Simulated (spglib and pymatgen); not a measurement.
**Y$_{6}$FeBi$_{2}$ in P-62m**

Space group P-62m (No. 189); a = 8.3683 Å, b = 8.3683 Å, c = 4.2196 Å, α = 90.00°, β = 90.00°, γ = 120.00°

```csv
atom,site,symmetry,x,y,z
Y,3g,m2m,0.7672,0.7672,0.5000
Y,3f,m2m,0.0000,0.6040,0.0000
Fe,1a,-62m,0.0000,0.0000,0.0000
Bi,2d,-6..,0.3333,0.6667,0.5000
```

Task: How many optical modes are there at Γ, of which symmetry, and which show in IR and Raman spectra?

Result: Point group -6m2, 9 atoms in the primitive cell, 27 modes. Γ = 2A1' + 2A2' + 7E' + A1'' + 4A2'' + 2E''. Acoustic: E' + A2''. IR active: 6E' + 3A2''. Raman active: 2A1' + 6E' + 2E''. Silent: 2A2' + A1''. (Labels as in phonopy's character tables, standard setting.)

Coordinates from mp-1205841 of the Materials Project (computed, not measured). (spglib and pymatgen; tolerance 0.01 Å.)
